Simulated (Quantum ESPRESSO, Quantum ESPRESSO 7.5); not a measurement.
# GaN/SiC(110) interfaces: a series in the in-plane cubic lattice constant

Aim: how the results for GaN/SiC(110) interfaces change with the in-plane cubic lattice constant.

Method: plane-wave DFT, LDA, GBRV ultrasoft pseudopotentials, in Quantum ESPRESSO 7.5.

### Step 1. Starting point

It takes space group Imm2 (No. 44, orthorhombic). The conventional cell has a = 3.013 Å, b = 3.253 Å, c = 4.261 Å, α = 90.00°, β = 90.00°, γ = 90.00°. Nearest to Ga lie 4 N at 1.85 to 1.94 Å. N has 4 Ga at 1.85 to 1.94 Å nearest. Farther neighbours and most contacts between anions are not listed.

Set-up: Each bulk cell keeps the common in-plane lattice and relaxes along the normal and in its atoms; the superlattice is stacked from these relaxed cells and held, so that both halves are the crystals whose edges are computed. Edges are hung on the mean electrostatic potential over one period in the middle of each half. Fermi-Dirac smearing of 0.002 Ry; edges are taken by band count, which loses its meaning where this level closes a crystal's gap.

Members 4.332, 4.367, 4.402 and 4.438 took the same steps and show in the table alone.

### Step 2. Variable-cell relaxation, 4.261 Å

What the set-up leaves free in this member is relaxed.

m0.first.relax.in reads:

```
&control
  prefix = 'm0.first.relax'
  outdir = './out'
  pseudo_dir = './pseudo'
  nstep = 70
  forc_conv_thr = 0.0004
  calculation = 'vc-relax'
/
&system
  ibrav = 0
  nat = 4
  ntyp = 2
  ecutwfc = 48
  ecutrho = 240
  occupations = 'smearing'
  smearing = 'fd'
  degauss = 0.002
/
&electrons
  conv_thr = 1e-09
  mixing_beta = 0.4
  electron_maxstep = 120
/
&ions
/
&cell
  cell_dofree = 'z'
  press_conv_thr = 0.4
/
ATOMIC_SPECIES
  Ga  69.7230  ga_lda_v1.4.uspp.F.UPF
  N   14.0070  n_lda_v1.2.uspp.F.UPF
CELL_PARAMETERS angstrom
  4.26100000000000 0.00000000000000 0.00000000000000
  0.00000000000000 3.01298199463588 0.00000000000000
  0.00000000000000 0.00000000000000 3.25341795780782
ATOMIC_POSITIONS crystal
  Ga  0.000000000000 0.000000000000 0.000000000000
  N   0.250000000000 0.500000000000 0.000000000000
  Ga  0.500000000000 0.500000000000 0.500000000000
  N   0.750000000000 0.000000000000 0.500000000000
K_POINTS automatic
  3 4 4 0 0 0
```

On the command line:

```bash
$ OMP_NUM_THREADS=1 mpirun -n 4 pw.x -nk 2 -in m0.first.relax.in > m0.first.relax.out
```

The log of the run:

```text
Program PWSCF v.7.5 starts
[citation notice left out]

     Parallel version (MPI & OpenMP), running on       4 processor cores
     Number of MPI processes:                 4
     Threads/MPI process:                     1

     MPI processes distributed on     1 nodes
[...]
Current dimensions of program PWSCF are:
     Max number of different atomic species (ntypx) = 10
     Max number of k-points (npk) =  40000
     Max angular momentum in pseudopotentials (lmaxx) =  4
     Found identity + ( -0.5000 -0.5000 -0.5000) symmetry
     This is a supercell, fractional translations are disabled
     Message from routine setup:
     using ibrav=0 with symmetry is DISCOURAGED, use correct ibrav instead

     K-points division:     npool     =       2
     R & G space division:  proc/nbgrp/npool/nimage =       2
     Subspace diagonalization in iterative solution of the eigenvalue problem:
     a serial algorithm will be used

     Parallelization info
     --------------------
     sticks:   dense  smooth     PW     G-vecs:    dense   smooth      PW
     Min         437     349    105                 8838     6347    1098
     Max         438     350    106                 8839     6350    1099
     Sum         875     699    211                17677    12697    2197

     Using Slab Decomposition

     bravais-lattice index     =            0
     lattice parameter (alat)  =       8.0521  a.u.
     unit-cell volume          =     281.8672 (a.u.)^3
     number of atoms/cell      =            4
     number of atomic types    =            2
     number of electrons       =        48.00
     number of Kohn-Sham states=           29
     kinetic-energy cutoff     =      48.0000  Ry
     charge density cutoff     =     240.0000  Ry
     scf convergence threshold =      1.0E-09
     mixing beta               =       0.4000
     number of iterations used =            8  plain     mixing
     energy convergence thresh.=      1.0E-04
     force convergence thresh. =      4.0E-04
     press convergence thresh. =      4.0E-01
     Exchange-correlation= SLA  PZ   NOGX NOGC
                           (   1   1   0   0   0   0   0)
     nstep                     =           70

     celldm(1)=   8.052123  celldm(2)=   0.000000  celldm(3)=   0.000000
     celldm(4)=   0.000000  celldm(5)=   0.000000  celldm(6)=   0.000000

     crystal axes: (cart. coord. in units of alat)
               a(1) = (   1.000000   0.000000   0.000000 )
               a(2) = (   0.000000   0.707107   0.000000 )
               a(3) = (   0.000000   0.000000   0.763534 )

     reciprocal axes: (cart. coord. in units 2 pi/alat)
               b(1) = (  1.000000  0.000000  0.000000 )
               b(2) = (  0.000000  1.414214  0.000000 )
               b(3) = (  0.000000  0.000000  1.309700 )

     PseudoPot. # 1 for Ga read from file:
     ./pseudo/ga_lda_v1.4.uspp.F.UPF
     Pseudo is Ultrasoft + core correction, Zval = 19.0
     Generated by new atomic code, or converted to UPF format
     Using radial grid of  871 points,  6 beta functions with:
                l(1) =   0
                l(2) =   0
                l(3) =   1
                l(4) =   1
                l(5) =   2
                l(6) =   2
     Q(r) pseudized with  8 coefficients,  rinner =    1.250   1.250   1.250
                                                       1.250   1.250

     PseudoPot. # 2 for N  read from file:
     ./pseudo/n_lda_v1.2.uspp.F.UPF
     Pseudo is Ultrasoft + core correction, Zval =  5.0
     Generated by new atomic code, or converted to UPF format
     Using radial grid of  729 points,  4 beta functions with:
                l(1) =   0
                l(2) =   0
                l(3) =   1
                l(4) =   1
     Q(r) pseudized with  8 coefficients,  rinner =    0.900   0.900   0.900

     atomic species   valence    mass     pseudopotential
     Ga               19.00    69.72300     Ga( 1.00)
     N                 5.00    14.00700     N ( 1.00)

      4 Sym. Ops. (no inversion) found

   Cartesian axes

     site n.     atom                  positions (alat units)
         1        Ga     tau(   1) = (   0.0000000   0.0000000   0.0000000  )
         2        N      tau(   2) = (   0.2500000   0.3535534   0.0000000  )
         3        Ga     tau(   3) = (   0.5000000   0.3535534   0.3817670  )
         4        N      tau(   4) = (   0.7500000   0.0000000   0.3817670  )

     number of k points=    18  Fermi-Dirac smearing, width (Ry)=  0.0020
                       cart. coord. in units 2pi/alat
        k(    1) = (   0.0000000   0.0000000   0.0000000), wk =   0.0416667
        k(    2) = (   0.0000000   0.0000000   0.3274249), wk =   0.0833333
        k(    3) = (   0.0000000   0.0000000  -0.6548498), wk =   0.0416667
        k(    4) = (   0.0000000   0.3535534   0.0000000), wk =   0.0833333
        k(    5) = (   0.0000000   0.3535534   0.3274249), wk =   0.1666667
        k(    6) = (   0.0000000   0.3535534  -0.6548498), wk =   0.0833333
        k(    7) = (   0.0000000  -0.7071068   0.0000000), wk =   0.0416667
        k(    8) = (   0.0000000  -0.7071068   0.3274249), wk =   0.0833333
        k(    9) = (   0.0000000  -0.7071068  -0.6548498), wk =   0.0416667
        k(   10) = (   0.3333333   0.0000000   0.0000000), wk =   0.0833333
[...]
k(   18) = (   0.3333333  -0.7071068  -0.6548498), wk =   0.0833333

     Dense  grid:    17677 G-vectors     FFT dimensions: (  40,  30,  32)

     Smooth grid:    12697 G-vectors     FFT dimensions: (  36,  25,  27)

     Estimated max dynamical RAM per process >      27.94 MB

     Estimated total dynamical RAM >     107.43 MB

     Initial potential from superposition of free atoms

     starting charge      46.0000, renormalised to      48.0000
     Starting wfcs are   32 randomized atomic wfcs

     total cpu time spent up to now is        1.2 secs

     per-process dynamical memory:    20.0 Mb

     Self-consistent Calculation

     iteration #  1     ecut=    48.00 Ry     beta= 0.40
     Davidson diagonalization with overlap
     ethr =  1.00E-02,  avg # of iterations =  3.9

     total cpu time spent up to now is        1.6 secs

     total energy              =    -866.76700496 Ry
     estimated scf accuracy    <      10.42824676 Ry

     iteration #  2     ecut=    48.00 Ry     beta= 0.40
[...]
total energy              =    -870.33683475 Ry
     estimated scf accuracy    <       0.82283958 Ry

     iteration #  3     ecut=    48.00 Ry     beta= 0.40
[...]
total cpu time spent up to now is        8.8 secs

     total energy              =    -870.41031115 Ry
     estimated scf accuracy    <       0.00008360 Ry

[...]
iteration #  7     ecut=    48.00 Ry     beta= 0.40
[...]
End of self-consistent calculation

[...]
the Fermi energy is    13.5474 ev

!    total energy              =    -870.41031155 Ry
     estimated scf accuracy    <          3.6E-11 Ry
     smearing contrib. (-TS)   =      -0.00000000 Ry
     internal energy E=F+TS    =    -870.41031155 Ry

     The total energy is F=E-TS. E is the sum of the following terms:
     one-electron contribution =    -650.04360866 Ry
     hartree contribution      =     352.51718147 Ry
     xc contribution           =    -106.69799365 Ry
     ewald contribution        =    -466.18589071 Ry

     convergence has been achieved in   7 iterations

     Forces acting on atoms (cartesian axes, Ry/au):

     atom    1 type  1   force =    -0.00173750    0.00000000    0.00000000
     atom    2 type  2   force =     0.00173487    0.00000000    0.00000000
     atom    3 type  1   force =    -0.00173207    0.00000000    0.00000000
     atom    4 type  2   force =     0.00173470    0.00000000    0.00000000

     Total force =     0.003470     Total SCF correction =     0.000056

     Computing stress (Cartesian axis) and pressure

          total   stress  (Ry/bohr**3)                   (kbar)     P=      144.88
   0.00110965   0.00000000   0.00000000          163.23        0.00        0.00
   0.00000000   0.00173981   0.00000000            0.00      255.94        0.00
   0.00000000   0.00000000   0.00010508            0.00        0.00       15.46

     Energy error            =      5.3E-04 Ry
     Gradient error          =      1.7E-03 Ry/Bohr
     Cell gradient error     =      1.5E+01 kbar

     number of scf cycles    =   3
     number of bfgs steps    =   2

     enthalpy           old  =    -870.4097823887 Ry
     enthalpy           new  =    -870.4103115485 Ry

     CASE: enthalpy          _new < enthalpy          _old

     new trust radius        =       0.0115946032 bohr
     new conv_thr            =            4.3E-11 Ry

     new unit-cell volume =    281.48312 a.u.^3 (    41.71149 Ang^3 )
     density =      6.66660 g/cm^3

CELL_PARAMETERS (angstrom)
   4.261000000   0.000000000   0.000000000
   0.000000000   3.012981995   0.000000000
   0.000000000   0.000000000   3.248984799

ATOMIC_POSITIONS (crystal)
Ga              -0.0074657114        0.0000000000        0.0000000000
N                0.2574655452        0.5000000000        0.0000000000
Ga               0.4925346582        0.5000000000        0.5000000000
N                0.7574655080        0.0000000000        0.5000000000

[...]
NEW-OLD atomic charge density approx. for the potential
     New effective cutoffs (rho, wfc):  240.51   48.09

     total cpu time spent up to now is       10.7 secs

     per-process dynamical memory:    35.1 Mb

[...]
!    total energy              =    -870.41039191 Ry
[...]
Total force =     0.000384     Total SCF correction =     0.000010
[...]
number of bfgs steps    =   3
[...]
new trust radius        =       0.0018759489 bohr
[...]
!    total energy              =    -870.41039430 Ry
[...]
Total force =     0.000098     Total SCF correction =     0.000011
[...]
Self-consistent Calculation

     iteration #  1     ecut=    48.00 Ry     beta= 0.40
     Davidson diagonalization with overlap
     ethr =  1.00E-06,  avg # of iterations = 15.1

     total cpu time spent up to now is       16.9 secs

     total energy              =    -866.24722932 Ry
     estimated scf accuracy    <      11.32329412 Ry

[...]
iteration # 14     ecut=    48.00 Ry     beta= 0.40
[...]
End of self-consistent calculation

          k = 0.0000 0.0000 0.0000 (  1561 PWs)   bands (ev):

   -80.2948 -80.2923 -80.2846 -80.2836 -80.2694 -80.2689  -4.5699  -3.1494
    -1.6191  -1.5741  -1.5679  -1.5270  -1.2160  -1.1715  -1.1642  -1.1615
    -1.0575   0.8295   5.7553   8.2320   9.4264  11.7660  12.1558  12.3167
    14.2816  14.8509  18.9671  21.9729  22.8737

          k = 0.0000 0.0000 0.3277 (  1574 PWs)   bands (ev):

   -80.2946 -80.2927 -80.2848 -80.2836 -80.2702 -80.2688  -4.1057  -3.1648
    -1.5238  -1.5104  -1.4671  -1.4483  -1.2737  -1.2387  -1.1799  -1.1514
    -1.0996   0.8576   5.7350   7.1239   9.1553   9.9596  10.8682  12.0519
    16.5715  17.1612  19.9953  21.5170  22.8207

          k = 0.0000 0.0000-0.6554 (  1598 PWs)   bands (ev):

   -80.2939 -80.2939 -80.2842 -80.2842 -80.2700 -80.2700  -3.3915  -3.3915
    -1.4600  -1.4600  -1.4034  -1.4034  -1.2052  -1.2052  -1.1634  -1.1634
    -0.3545  -0.3545   6.3873   6.3873   8.4618   8.4618  11.1377  11.1377
    19.1413  19.1413  20.0209  20.0209  22.4949

          k = 0.0000 0.3536 0.0000 (  1561 PWs)   bands (ev):

   -80.2944 -80.2926 -80.2854 -80.2848 -80.2695 -80.2689  -4.0350  -3.1512
    -1.5498  -1.4995  -1.4620  -1.3766  -1.2703  -1.2389  -1.2031  -1.1445
    -1.1198   1.1085   6.0023   7.5544   8.9215   9.5917  11.1577  11.4970
    16.1321  16.1802  20.7906  21.7111  22.8578

          k = 0.0000 0.3536 0.3277 (  1577 PWs)   bands (ev):

   -80.2943 -80.2931 -80.2853 -80.2850 -80.2699 -80.2692  -3.6832  -3.1357
    -1.4419  -1.4229  -1.4040  -1.3811  -1.3631  -1.1642  -1.1456  -1.1248
    -1.0712   1.0852   5.9529   7.7919   8.1256   8.5479  10.4343  10.5205
    16.8042  18.0657  20.0533  21.1191  22.5814

          k = 0.0000 0.3536-0.6554 (  1576 PWs)   bands (ev):

   -80.2937 -80.2937 -80.2851 -80.2851 -80.2698 -80.2698  -3.2391  -3.2391
    -1.4301  -1.4301  -1.3523  -1.3523  -1.2234  -1.2234  -1.1137  -1.1137
     0.0012   0.0012   6.3139   6.3139   8.7894   8.7894   9.4438   9.4438
    17.2805  17.2806  20.4300  20.4300  23.1937

[...]
the Fermi energy is    13.4098 ev

!    total energy              =    -870.41038498 Ry
     estimated scf accuracy    <          5.0E-13 Ry
     smearing contrib. (-TS)   =      -0.00000000 Ry
     internal energy E=F+TS    =    -870.41038498 Ry

     The total energy is F=E-TS. E is the sum of the following terms:
     one-electron contribution =    -651.01928773 Ry
     hartree contribution      =     352.87900523 Ry
     xc contribution           =    -106.68332258 Ry
     ewald contribution        =    -465.58677989 Ry

     convergence has been achieved in  14 iterations

     Forces acting on atoms (cartesian axes, Ry/au):

     atom    1 type  1   force =     0.00004199    0.00000000    0.00000000
     atom    2 type  2   force =    -0.00004417    0.00000000    0.00000000
     atom    3 type  1   force =     0.00004679    0.00000000    0.00000000
     atom    4 type  2   force =    -0.00004460    0.00000000    0.00000000

     Total force =     0.000089     Total SCF correction =     0.000009
     SCF correction compared to forces is large: reduce conv_thr to get better values

     Computing stress (Cartesian axis) and pressure

          total   stress  (Ry/bohr**3)                   (kbar)     P=      133.35
   0.00103772   0.00000000   0.00000000          152.65        0.00        0.00
   0.00000000   0.00168150   0.00000000            0.00      247.36        0.00
   0.00000000   0.00000000   0.00000025            0.00        0.00        0.04

[...]
=------------------------------------------------------------------------------=
   JOB DONE.
=------------------------------------------------------------------------------=
```

Run time: 22 s. Hardware: 4 MPI ranks of Intel Xeon at 2.70GHz, shared host; peak memory 0.3 GiB; 87 s of CPU time.

The steps of the relaxation:

| step | energy less that of the first step (eV) | largest force (eV/Å) | volume (Å³) |
| --- | --- | --- | --- |
| 1 | 0.0000 | 0.9775 | 41.77 |
| 2 | -0.0542 | 0.2835 | 41.43 |
| 3 | -0.0614 | 0.0447 | 41.57 |
| 4 | -0.0625 | 0.0050 | 41.71 |
| 5 | -0.0626 | 0.0013 | 41.73 |
| 6 | -0.0624 | 0.0012 | 41.73 |

| cell as run | before | after | change |
| --- | --- | --- | --- |
| a (Å) | 4.261 | 4.261 | +0.0 % |
| b (Å) | 3.013 | 3.013 | +0.0 % |
| c (Å) | 3.253 | 3.251 | -0.1 % |
| volume (Å³/atom) | 10.44 | 10.43 | -0.1 % |

The atoms that moved most (Å, as changes of fractional coordinates times the final cell):

| atom | dx | dy | dz | length |
| --- | --- | --- | --- | --- |
| Ga3 | -0.032 | 0.000 | 0.000 | 0.032 |
| N4 | 0.032 | 0.000 | 0.000 | 0.032 |
| N2 | 0.032 | 0.000 | 0.000 | 0.032 |
| Ga1 | -0.032 | 0.000 | 0.000 | 0.032 |

Final coordinates:

```cif
data_structure
_symmetry_space_group_name_H-M 'P 1'
_symmetry_Int_Tables_number 1
_cell_length_a 4.2610
_cell_length_b 3.0130
_cell_length_c 3.2508
_cell_angle_alpha 90.000
_cell_angle_beta 90.000
_cell_angle_gamma 90.000
_cell_volume 41.73
loop_
_atom_site_label
_atom_site_type_symbol
_atom_site_fract_x
_atom_site_fract_y
_atom_site_fract_z
_atom_site_occupancy
Ga1 Ga 0.99252 0.00000 0.00000 1
N2 N 0.25748 0.50000 0.00000 1
Ga3 Ga 0.49252 0.50000 0.50000 1
N4 N 0.75748 0.00000 0.50000 1
```

 The last row is no step: it is a fresh SCF in the final cell with a new plane-wave basis, +0 meV from the row before.

This step gave:

| Quantity | Value |
| --- | --- |
| free energy | -11842.5366 eV |
| Fermi energy | 13.41 eV |

(Part 1 of 10 ends here.)

[Logs are printed without paths, hosts, clocks, repeated set-up lines and the standing remarks that a program may print on its own settings, such as how far it seeks lower states.]

[Hosts, paths, dates, database ids (printed as entryN), source tags and the programs' standing remarks are cut or masked in the printed files.]

[Maps of the electrostatic potential energy from the unnamed code leave out the sawtooth potential of an applied field or a dipole correction, so their vacuum need not be flat; planar profiles and work functions include it.]
